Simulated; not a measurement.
**1T-CaClBr monolayer in a perpendicular field**

What dipole does a perpendicular field induce in the 1T-CaClBr monolayer, and does the gap follow? A positive field points along +c.

Method: plane-wave DFT, PBE-D3(BJ), built-in PAW.

### Step 1. The starting structure

The cell holds 3 atoms: 1 Br, 1 Ca and 1 Cl. Its edges and angles: a = 4.016 Å, b = 4.016 Å, c = 37.235 Å, α = 90.0°, β = 90.0°, γ = 120.0°. Vacuum lies along c.

### Step 2. Relaxation

The starting cell is a guess, so the in-plane lattice and the atoms are relaxed first, with the slab cut off from its images along the normal.

Input file input.yaml:

```yaml
crystal:
  lattice:
    - [4.016226, 0.0, 0.0]
    - [-2.008113, 3.4781537433, 0.0]
    - [0.0, 0.0, 37.2347903352]
  atoms:
    - { symbol: Br, position: [0.6666666667, 0.3333333333, 0.4579050895] }
    - { symbol: Ca, position: [0.0, 0.0, 0.5043209896] }
    - { symbol: Cl, position: [0.3333333333, 0.6666666667, 0.5420949105] }
  periodic: [true, true, false]
kpoints:
  mp_grid: { grid: [12, 12, 1] }
hamiltonian:
  xc: pbe
  dispersion: d3bj
scf:
  occupations: { method: fermi_dirac, width: 0.05 }
  convergence: { dr2_threshold: 1.0e-09 }
relax:
  f_tol: 0.004
  max_steps: 90
  cell: {}
output:
  write_potential: true
  write_density: true
  volumetric_format: npy
```

Launch:

```
dft run input.yaml --threads 2 --pin off --max-ram 3072MiB --backend cpu --events-out ev --progress --plain --runs-dir out
```

Numbers of over 12 decimals in the logs are rounded to 6 here.

What it wrote:

```text
Warning: relax.cell: scf.convergence.dr2_threshold = 1e-9 eV is looser than the 1.73890143306e-10 eV advised for a relaxation that steers and ends on the stress (1e-10 eV for each atom of the cell: 3, times the square of relax.cell.stress_2d_tol = 0.05 N/m over 13.1 Å (the atoms' height at the walk's start and 5 Å past either face), 3.807e-2 GPa, over a crystal's default 0.05). What an SCF threshold leaves in a stress goes as its square root, and in the free energy as the threshold itself, and one threshold admits the most on a small cell: [figures from the program's tests cut] Set scf.convergence.dr2_threshold to 1.73890143306e-10 eV or tighter. [rest of the remark cut]
Engine: dft, x86_64-unknown-linux-gnu
Pseudopotentials: kind: paw
Pseudopotential: Br, paw, valence charge 7, recommended cutoff 420 eV (normal), Br.paw
Pseudopotential: Ca, paw, valence charge 10, recommended cutoff 420 eV (normal), Ca.paw
Pseudopotential: Cl, paw, valence charge 7, recommended cutoff 420 eV (normal), Cl.paw
Functional definition: PBE
  parameter kappa = 0.804
  parameter beta = 0.066725
  exchange = pbe_x(kappa = kappa, mu = beta*pi^2/3)
  correlation = pbe_c(beta = beta)
Crystal: 3 atoms, lattice volume = 520.135 Å³
Basis set: ecut = 420 eV, 10217 PW (Γ), exchange–correlation on 54×54×500 points (8 copies of the dense FFT grid, shifted against one another)
Bands: 16, of which v1, the nominal top of the filled ones, is band 12 counted from 1 (11 counted from 0)
Symmetry: 6 space group operations
Space group: P3m1 (ITA 156), of the structure as read, at distance tolerance 8.0e-5 Å
k-points: 19 of 144 (time reversal used)
Non-local potential: Br, projectors of the file, l = 0: 2, l = 1: 2, l = 2: 2
Non-local potential: Ca, projectors of the file, l = 0: 3, l = 1: 2, l = 2: 2
Non-local potential: Cl, projectors of the file, l = 0: 2, l = 1: 2, l = 2: 2
PAW form: soft (Blöchl's): semilocal exchange-correlation on the pseudo side does not see the compensation charge
PAW one-centre angular grid: Br, 110 points (default); XC on 64 Gauss nodes
PAW one-centre angular grid: Ca, 110 points (default); XC on 64 Gauss nodes
PAW one-centre angular grid: Cl, 110 points (default); XC on 64 Gauss nodes
Initial density: superposition of atomic densities (neutral atoms: chi_scale 0, normalization atom), corrected by the library's trained network
Initial wavefunctions: pseudopotential atomic-orbital guess
Functional: x = pbe(κ = 0.804, μ = 0.219515), c = pbe(β = 0.066725)
SCF iter   1: F=—  HF=-5686.678288 eV  |F-HF|=—  |Δ(HF+E_count)|=         —  Δρ=3.39e-4  dr2=1.52e-3  ethr=1.77e-3  ⟨swp⟩=20.9  Hψ=4016  notcnv=0
preconditioner: auto → Resta (q_TF=auto, 1.634 Å⁻¹)  ε∞=1.4  [insulator: Δε(μ)=4.708 eV  Ē_g=10.472 eV  σ=0.050 eV  W_gap=1.00  n_scr=18 (ndim 8)  ℏωp=6.5 eV  f_vac=0.812  D(μ)=0.00/eV (n_scr^D=0)  ε∞_Penn≈1.4  vacuum switching on, ρ_ref=8.0e-3 e/Å³]
SCF iter   2: F=—  HF=-5686.679736 eV  |F-HF|=—  |Δ(HF+E_count)|=   1.45e-3  Δρ=1.73e-4  dr2=3.28e-4  ethr=6.33e-6  ⟨swp⟩=3.6  Hψ=958  notcnv=0
SCF iter   3: F=—  HF=-5686.679847 eV  |F-HF|=—  |Δ(HF+E_count)|=   1.11e-4  Δρ=8.40e-5  dr2=9.97e-5  ethr=1.37e-6  ⟨swp⟩=2.6  Hψ=494  notcnv=0
SCF iter   4: F=—  HF=-5686.679930 eV  |F-HF|=—  |Δ(HF+E_count)|=   8.30e-5  Δρ=3.08e-5  dr2=5.96e-6  ethr=4.15e-7  ⟨swp⟩=2.9  Hψ=552  notcnv=0
SCF iter   5: F=—  HF=-5686.679942 eV  |F-HF|=—  |Δ(HF+E_count)|=   1.29e-5  Δρ=1.05e-5  dr2=4.69e-7  ethr=2.48e-8  ⟨swp⟩=3.4  Hψ=633  notcnv=0
SCF iter   6: F=—  HF=-5686.679920 eV  |F-HF|=—  |Δ(HF+E_count)|=   2.27e-5  Δρ=1.50e-6  dr2=9.91e-9  ethr=1.95e-9  ⟨swp⟩=2.1  Hψ=553  notcnv=0
SCF iter   7: F=—  HF=-5686.679920 eV  |F-HF|=—  |Δ(HF+E_count)|=   2.67e-8  Δρ=5.13e-7  dr2=2.16e-9  ethr=4.17e-12  ⟨swp⟩=12.5  Hψ=2582  notcnv=0
SCF iter   8: F=-5686.679920 eV  HF=-5686.679920 eV  |F-HF|=4.95e-10  |Δ(HF+E_count)|=   2.66e-9  Δρ=1.12e-7  dr2=1.49e-10  ethr=4.17e-12  ⟨swp⟩=10.0  Hψ=1976  notcnv=0
SCF 1 converged in 8 iterations: F = -5686.679920 eV  dr2 = 1.49e-10
  greatest PAW one-centre occupation: 0.995 electrons in one spin orbital (limit 2), on the Ca atom at site 1 (counted from 0), in its partial waves of l = 0
relax step   1: F+E_penalty+E_count = -5686.67991977 eV  Δ(F+E_penalty+E_count) = +0.000e0 eV  max|allowed force component| = 3.480e-1 eV/Å  Δτ_max = 0.0000 Å  P = +0.948 N/m  Ω = 520.135 Å³  fix = [c, alpha, beta]  reactions: c +0.000 N/m  (8 SCF iters, accepted)
Crystal: 3 atoms, lattice volume = 532.625 Å³
Basis set: ecut = 420 eV, 10433 PW (Γ), exchange–correlation on 54×54×500 points (8 copies of the dense FFT grid, shifted against one another)
Initial density: handed on by an earlier stage of this run
Initial wavefunctions: those handed on with the density
iter 1 solved again at ethr=7.17e-5 eV; its pass at ethr=3.10e-3 eV (dr2=1.72e-2 eV) is discarded
SCF iter   1: F=—  HF=-5686.705846 eV  |F-HF|=—  |Δ(HF+E_count)|=         —  Δρ=7.33e-4  dr2=1.83e-2  ethr=7.17e-5  ⟨swp⟩=2.2  Hψ=3079  notcnv=0
preconditioner: auto → Resta (q_TF=auto, 1.628 Å⁻¹)  ε∞=1.4  [insulator: Δε(μ)=4.943 eV  Ē_g=10.454 eV  σ=0.050 eV  W_gap=1.00  n_scr=18 (ndim 8)  ℏωp=6.4 eV  f_vac=0.814  D(μ)=0.00/eV (n_scr^D=0)  ε∞_Penn≈1.4  vacuum switching on, ρ_ref=7.9e-3 e/Å³]
SCF iter   2: F=—  HF=-5686.702479 eV  |F-HF|=—  |Δ(HF+E_count)|=   3.37e-3  Δρ=5.79e-4  dr2=4.50e-3  ethr=7.17e-5  ⟨swp⟩=3.2  Hψ=530  notcnv=0
SCF iter   3: F=—  HF=-5686.701558 eV  |F-HF|=—  |Δ(HF+E_count)|=   9.21e-4  Δρ=2.36e-4  dr2=3.70e-4  ethr=1.87e-5  ⟨swp⟩=2.8  Hψ=664  notcnv=0
SCF iter   4: F=—  HF=-5686.701594 eV  |F-HF|=—  |Δ(HF+E_count)|=   3.58e-5  Δρ=5.11e-5  dr2=1.19e-5  ethr=1.54e-6  ⟨swp⟩=2.6  Hψ=567  notcnv=0
SCF iter   5: F=—  HF=-5686.701597 eV  |F-HF|=—  |Δ(HF+E_count)|=   2.89e-6  Δρ=1.53e-5  dr2=2.96e-6  ethr=4.94e-8  ⟨swp⟩=3.1  Hψ=603  notcnv=0
SCF iter   6: F=—  HF=-5686.701601 eV  |F-HF|=—  |Δ(HF+E_count)|=   3.97e-6  Δρ=4.30e-6  dr2=9.50e-8  ethr=1.23e-8  ⟨swp⟩=2.5  Hψ=472  notcnv=0
SCF iter   7: F=—  HF=-5686.701580 eV  |F-HF|=—  |Δ(HF+E_count)|=   2.09e-5  Δρ=1.40e-6  dr2=8.57e-9  ethr=3.96e-10  ⟨swp⟩=2.9  Hψ=607  notcnv=0
SCF iter   8: F=-5686.701580 eV  HF=-5686.701580 eV  |F-HF|=9.55e-10  |Δ(HF+E_count)|=   8.60e-9  Δρ=3.71e-7  dr2=5.77e-10  ethr=4.17e-12  ⟨swp⟩=11.6  Hψ=2394  notcnv=0
SCF 2 converged in 8 iterations: F = -5686.701580 eV  dr2 = 5.77e-10
relax step   2: F+E_penalty+E_count = -5686.70158004 eV  Δ(F+E_penalty+E_count) = -2.166e-2 eV  max|allowed force component| = 1.757e-1 eV/Å  Δτ_max = 0.0575 Å  P = +0.662 N/m  Ω = 532.625 Å³  energy of the carried Pulay correction = -8.380e-5 eV  fix = [c, alpha, beta]  reactions: c +0.000 N/m  (8 SCF iters, accepted)
Crystal: 3 atoms, lattice volume = 541.570 Å³
Basis set: ecut = 420 eV, 10517 PW (Γ), exchange–correlation on 54×54×500 points (8 copies of the dense FFT grid, shifted against one another)
iter 1 solved again at ethr=5.29e-6 eV; its pass at ethr=3.10e-3 eV (dr2=1.27e-3 eV) is discarded
SCF iter   1: F=—  HF=-5686.709689 eV  |F-HF|=—  |Δ(HF+E_count)|=         —  Δρ=2.89e-4  dr2=1.38e-3  ethr=5.29e-6  ⟨swp⟩=4.6  Hψ=3260  notcnv=0
preconditioner: auto → Resta (q_TF=auto, 1.623 Å⁻¹)  ε∞=1.4  [insulator: Δε(μ)=5.128 eV  Ē_g=10.446 eV  σ=0.050 eV  W_gap=1.00  n_scr=18 (ndim 8)  ℏωp=6.4 eV  f_vac=0.814  D(μ)=0.00/eV (n_scr^D=0)  ε∞_Penn≈1.4  vacuum switching on, ρ_ref=7.9e-3 e/Å³]
SCF iter   2: F=—  HF=-5686.709445 eV  |F-HF|=—  |Δ(HF+E_count)|=   2.44e-4  Δρ=1.88e-4  dr2=3.41e-4  ethr=5.29e-6  ⟨swp⟩=2.0  Hψ=418  notcnv=0
SCF iter   3: F=—  HF=-5686.709391 eV  |F-HF|=—  |Δ(HF+E_count)|=   5.38e-5  Δρ=8.26e-5  dr2=5.45e-5  ethr=1.42e-6  ⟨swp⟩=3.1  Hψ=570  notcnv=0
SCF iter   4: F=—  HF=-5686.709391 eV  |F-HF|=—  |Δ(HF+E_count)|=   3.26e-7  Δρ=3.19e-5  dr2=8.16e-6  ethr=2.27e-7  ⟨swp⟩=2.8  Hψ=503  notcnv=0
SCF iter   5: F=—  HF=-5686.709392 eV  |F-HF|=—  |Δ(HF+E_count)|=   9.37e-7  Δρ=8.15e-6  dr2=4.62e-7  ethr=3.40e-8  ⟨swp⟩=2.9  Hψ=583  notcnv=0
SCF iter   6: F=—  HF=-5686.709374 eV  |F-HF|=—  |Δ(HF+E_count)|=   1.76e-5  Δρ=1.31e-6  dr2=7.83e-9  ethr=1.93e-9  ⟨swp⟩=2.8  Hψ=605  notcnv=0
SCF iter   7: F=-5686.709374 eV  HF=-5686.709374 eV  |F-HF|=6.63e-10  |Δ(HF+E_count)|=   1.12e-8  Δρ=3.40e-7  dr2=4.26e-10  ethr=4.17e-12  ⟨swp⟩=11.6  Hψ=2402  notcnv=0
SCF 3 converged in 7 iterations: F = -5686.709374 eV  dr2 = 4.26e-10
relax step   3: F+E_penalty+E_count = -5686.70937422 eV  Δ(F+E_penalty+E_count) = -7.794e-3 eV  max|allowed force component| = 9.221e-2 eV/Å  Δτ_max = 0.0252 Å  P = +0.432 N/m  Ω = 541.570 Å³  energy of the carried Pulay correction = -1.426e-4 eV  fix = [c, alpha, beta]  reactions: c +0.000 N/m  (7 SCF iters, accepted)
[...]
relax step   4: F+E_penalty+E_count = -5686.71263832 eV  Δ(F+E_penalty+E_count) = -3.264e-3 eV  max|allowed force component| = 5.335e-2 eV/Å  Δτ_max = 0.0056 Å  P = -0.094 N/m  Ω = 552.383 Å³  energy of the carried Pulay correction = -2.124e-4 eV  fix = [c, alpha, beta]  reactions: c -0.000 N/m  (7 SCF iters, accepted)
[...]
relax step   5: F+E_penalty+E_count = -5686.71318856 eV  Δ(F+E_penalty+E_count) = -5.502e-4 eV  max|allowed force component| = 2.525e-3 eV/Å  Δτ_max = 0.0129 Å  P = -0.002 N/m  Ω = 552.900 Å³  energy of the carried Pulay correction = -2.157e-4 eV  fix = [c, alpha, beta]  reactions: c -0.000 N/m  (7 SCF iters, accepted)
Basis set: ecut = 420 eV, 10649 PW (Γ), exchange–correlation on 60×60×500 points (8 copies of the dense FFT grid, shifted against one another)
Initial wavefunctions: pseudopotential atomic-orbital guess (no wavefunctions were taken with the density)
iter 1 solved again at ethr=2.11e-6 eV; its pass at ethr=3.10e-3 eV (dr2=5.06e-4 eV) is discarded
SCF iter   1: F=—  HF=-5686.713373 eV  |F-HF|=—  |Δ(HF+E_count)|=         —  Δρ=1.83e-5  dr2=2.32e-7  ethr=2.11e-6  ⟨swp⟩=5.0  Hψ=5172  notcnv=0  defer=1
eigensolver tolerance schedule: the retry pair's looser diagonalisation over-reported the residual by 2181.06 of it (diagonalisation noise at an unbounded share of the residual, at the tolerance the schedule requests for it); recorded, not acted on — ethr = c·dr2/N_el stays at c = 1.0e-1
preconditioner: auto → Resta (q_TF=auto, 1.617 Å⁻¹)  ε∞=1.4  [insulator: Δε(μ)=5.129 eV  Ē_g=10.374 eV  σ=0.050 eV  W_gap=1.00  n_scr=18 (ndim 8)  ℏωp=6.3 eV  f_vac=0.815  D(μ)=0.00/eV (n_scr^D=0)  ε∞_Penn≈1.4  vacuum switching on, ρ_ref=7.8e-3 e/Å³]
SCF iter   2: F=—  HF=-5686.713380 eV  |F-HF|=—  |Δ(HF+E_count)|=   7.01e-6  Δρ=9.30e-6  dr2=5.96e-8  ethr=9.67e-10  ⟨swp⟩=4.5  Hψ=948  notcnv=0
SCF iter   3: F=—  HF=-5686.713397 eV  |F-HF|=—  |Δ(HF+E_count)|=   1.70e-5  Δρ=1.34e-6  dr2=1.54e-8  ethr=2.49e-10  ⟨swp⟩=3.0  Hψ=617  notcnv=0
SCF iter   4: F=-5686.713398 eV  HF=-5686.713397 eV  |F-HF|=6.37e-8  |Δ(HF+E_count)|=   8.18e-7  Δρ=3.19e-7  dr2=8.95e-10  ethr=4.17e-12  ⟨swp⟩=16.1  Hψ=2989  notcnv=0
SCF 6 converged in 4 iterations: F = -5686.713398 eV  dr2 = 8.95e-10
relax step   6: F+E_penalty+E_count = -5686.71339750 eV  Δ(F+E_penalty+E_count) = -2.089e-4 eV  max|allowed force component| = 2.529e-3 eV/Å  Δτ_max = 0.0000 Å  P = -0.002 N/m  Ω = 552.900 Å³  fix = [c, alpha, beta]  reactions: c -0.000 N/m  stress off target by 2.00e-3 N/m on what of the cell is left free  SCF on the basis re-selected at this cell (its energy is not comparable with the rows above)  (4 SCF iters)
basis re-selected at this cell: Δ(F+E_penalty+E_count) = -2.089e-4 eV, ΔP = -0.000 N/m vs the last step (what re-selecting the basis moved, of the pressure what is left beyond the Pulay correction that the steps carried, after the strain that the cell walked since its last selection, with what the two solves' SCF thresholds leave and, on support functions, any second-order correction that the steps lacked; it is no measure of the basis error at this ecutwfc). The dense FFT grid was sized anew with the basis: this SCF ran on 30×30×250 points, the steps before it on 27×27×250, so part of this shift can come from that change (see relax.cell in the input reference). [rest of the remark cut]
WARN: The output density's exchange-correlation potential varies sharply where the density is thin. Do not read a vacuum level from v_tot or v_xc, or from such a field of the output density. On a cell that repeats whose density bears no net charge and no dipole along the vacuum's axis use v_es (v_loc + v_h of the components); under efield.dipole_correction with no amplitude use v_es + v_field, which holds any externa [...]
SCF converged after 4 iterations
Free energy (F): -5686.713398 eV
Harris-Foulkes:  -5686.713397 eV  (|F-HF|=6.37e-8)
Internal energy: -5686.713398 eV  (E = F + TS)
E sigma→0 (E₀):  -5686.713398 eV
Fermi energy:    -5.063611 eV
--- Per-component energies (eV) ---
  E_band       = -441.953096
  E_kinetic    = 573.302515
  E_local      = -28815.481608  (includes V_loc(G=0)·N_el)
  E_nonlocal   = 162.242969
  E_hartree    = 14054.586152
  E_xc         = -510.020406
  E_vxc        = -398.206825  (∫ρ·V_xc dr)
  E_paw        = -3764.278603  (= ΣΔE_a)
  E_vpaw       = -72.983771  (= ΣTr[D̂ρ^β])
  E_aug_tail   = 0.000084  (compensation charges beyond the density's cutoff)
  E_ewald      = 12613.420714
  E_disp       = -0.485215  (pairwise vdW)
  E_smearing   = -0.000000  (= −TS)
  E_closure    = 0.000000  (closes the sum)
  Σ components = -5686.713398   (vs F -5686.713398, Δ=0.00e0)
--- Forces (eV/Å), atoms counted from 1 ---
  atom   1  Br    -0.00000000     0.00000000     0.00073647
  atom   2  Ca     0.00000000    -0.00000000    -0.00253142
  atom   3  Cl     0.00000000    -0.00000000     0.00178798
  max |Σ_I F_I| component: 6.97e-6 eV/Å
--- 2D stress c σ (N/m, compression-positive) ---
       -0.002003       0.000000       0.000000
        0.000000      -0.002003       0.000000
        0.000000       0.000000      -0.000000
  P = ½ c Tr σ = -0.0020 N/m
--- Band table (eV; the first three rows and the last of 19) ---
  k-point 0: bands = [... 8 lower, -8.9331, -7.9909, -7.6299, -7.6299, -2.1151 (-2.1151°), -1.7509, -1.7509, -1.3207]
  k-point 1: bands = [... 8 lower, -8.9333, -7.9799, -7.7381, -7.6617, -1.9607 (-1.9607°), -1.7947 (-1.7947°), -1.6762, -1.2909]
  k-point 2: bands = [... 8 lower, -8.9347, -8.1455, -7.8369, -7.7448, -2.0268, -1.4741, -1.4588, -1.2114]
  k-point 18: bands = [... 8 lower, -9.1605, -8.4780, -8.4615, -8.1355, -1.4639, -1.4493, -1.1733, -0.2527]
  ° read free of the cell's end (the report's vacuum.weakly_bound_levels)
--- Relaxed structure (5 steps of the walk, 5 accepted, 1 SCFs on fresh bases) ---
  F+E_penalty+E_count = -5686.71339750 eV   max|allowed force component| = 2.529e-3 eV/Å   (the final SCF, on the basis selected at the relaxed cell)
  cell:  # Å, volume = 552.9003 Å³
    - [4.140794, 0, 0]
    - [-2.070397, 3.586033, 0]
    - [0, 0, 37.2347903352]
  atoms:
    - { symbol: Br, position: [0.666667, 0.333333, 0.460061] }
    - { symbol: Ca, position: [-4.514244219165583e-19, 0, 0.503663] }
    - { symbol: Cl, position: [0.333333, 0.666667, 0.540597] }
```

The job ended after 2 min (2 threads of Intel Xeon at 2.50GHz (Skylake/Cascade Lake), shared host; peak memory 0.72 GiB; 3.8 min of CPU time).

Step by step:

```
step  energy less that of the first step (eV)  largest force component (eV/Å)  volume (Å³)
   1                                   0.0000                          0.3480       520.13
   2                                  -0.0217                          0.1757       532.62
   3                                  -0.0295                          0.0922       541.57
   4                                  -0.0327                          0.0533       552.38
   5                                  -0.0333                          0.0025       552.90
  6*                                  -0.0335                          0.0025       552.90
```

Relaxation steps marked * repeat the geometry before them on a plane-wave basis chosen anew for their cell, so energy and pressure can jump there.

Forces are held to the 6 operations that the run works with; a distortion that breaks them can't arise in this run.

```
cell as run  before  after  change
      a (Å)   4.016  4.141  +3.1 %
      b (Å)   4.016  4.141  +3.1 %
```

The atoms that moved most (Å, along periodic axes as changes of fractional coordinates times the final cell, across vacuum about the mean position):

```csv
atom,dx,dy,dz,length
Br1,0.000,0.000,0.080,0.080
Cl3,0.000,0.000,-0.056,0.056
Ca2,0.000,0.000,-0.024,0.024
```

The relaxed structure:

```xyz
3
Lattice="4.1408 0.0000 0.0000 -2.0704 3.5860 0.0000 0.0000 0.0000 37.2348" Properties=species:S:1:pos:R:3
Br    2.0704    1.1953   17.1303
Ca    0.0000    0.0000   18.7538
Cl    0.0000    2.3907   20.1290
```

Numbers from this step:

```yaml
gap_on_the_k_mesh: 5.129 eV
```

The lattice constant a goes from 4.016 to 4.141 Å.

(Continued in part 2 of 2.)

[Logs are printed without paths, hosts, clocks, repeated set-up lines and the standing remarks that a program may print on its own settings, such as how far it seeks lower states.]

[Hosts, paths, dates, database ids (printed as entryN), source tags and the programs' standing remarks are cut or masked in the printed files.]

[Maps of the electrostatic potential energy from the program leave out the sawtooth potential of an applied field or a dipole correction, so their vacuum need not be flat; planar profiles and work functions include it.]
